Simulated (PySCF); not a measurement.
Gas-phase reaction: SOF2 + 2 HSO3F → 2 H + 3 SO + 4 FO

Energies from PySCF, thermal terms from the rigid-rotor harmonic-oscillator model, ideal gas at 1 bar. The comparison is the NASA 1993 polynomial table, which mixes measured and estimated data. After a fit of one offset per element over all species, the range-separated, M06-2X, PBE0/def2-QZVP and CCSD(T)/def2-TZVPP enthalpies, where run, lie to one side of the table for SOF2 (-46 kJ/mol): a fault of the table's entry, another state or a shared error of the levels is possible; this was not checked at source. † marks an energy on the PBE0/def2-TZVP geometry and frequencies. MP2 freezes the core. Open shells (unrestricted): H (multiplicity 2), SO (multiplicity 3), FO (multiplicity 2); the rest are closed-shell singlets. Spin-orbit splitting is ignored; it lowers the true energy and changes the entropy of FO. MP2 isn't extrapolated to the basis-set limit. The table's entry may be an old estimate for SOF2, HSO3F, SO, FO (not checked at source).

MP2/def2-SVP† gives ΔH°(298 K) = 2560.6 kJ.

What does r2SCAN/def2-TZVP† give, and where does the table lie?

r2SCAN/def2-TZVP†: 2863.2 kJ. Table: 2936.3 kJ.
